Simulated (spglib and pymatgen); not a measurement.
Film: InPd3, P4/mmm (No. 123), a = b = 4.0872 Å, c = 3.9673 Å, α = β = γ = 90.00°.

Substrate: Cu, Fm-3m (No. 225), a = b = c = 3.5774 Å, α = β = γ = 90.00°; face (001).

Task: Find a small coincidence cell for low-index faces of InPd3 on Cu (001), and its misfit.

Result: One answer among several that fit: lattice matching after Zur and McGill, cells up to 250 Å², about 3 % in length and 1 % in angle, strain as put on the film; geometry alone, chemistry at the interface ignored.

```
film face  film meshes  substrate meshes  area (Å²)  side 1 (Å)  side 2 (Å)  angle (°)  strain 1 (%)  strain 2 (%)
---------  -----------  ----------------  ---------  ----------  ----------  ---------  ------------  ------------
(001)                2                 5       32.0        5.66        5.66       90.0          -2.1          -2.1
(100)                4                10       64.0        8.00        8.00       90.0          +0.8          -2.1
(110)                7                25      160.0        5.66       28.28       90.0          -2.1          +1.8
(101)                7                25      160.0        5.66       28.28       90.0          -0.7          -1.1
```

Cu: Structure: Materials Project mp-30, relaxed with DFT.

Coordinates from mp-510436 of the Materials Project (computed, not measured). By spglib and pymatgen, symprec 0.01 Å.
